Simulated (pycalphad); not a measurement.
**Effect of Fe content in Ti-Fe**

CALPHAD calculation (pycalphad, COST 507 light-alloy database (1999)), 1 atm. The database dates from 1999; later assessments differ in places, in temperatures and in the compounds included. Amounts are mole fractions of atoms. Diffusion is slow at the low end, where real alloys seldom reach equilibrium.

Task: One of these alloys has its liquidus at 1641 °C, its solidus at 1578 °C, and holds HCP_A3 0.97, FETI 0.03 at 227 °C. Which?
A) Ti-1.862Fe (wt.%)
B) Ti-2.488Fe (wt.%)
C) Ti-1.246Fe (wt.%)
D) Ti-7.411Fe (wt.%)

Result: A, Ti-1.862Fe (wt.%). The others: Ti-1.246Fe (wt.%), liquidus 1650, solidus 1606; Ti-2.488Fe (wt.%), liquidus 1631, solidus 1552; Ti-7.411Fe (wt.%), liquidus 1551, solidus 1393

Database names, with the compositions (at.%) that they take in these runs: FETI: Ti 50 Fe 50. HCP_A3 is hcp.
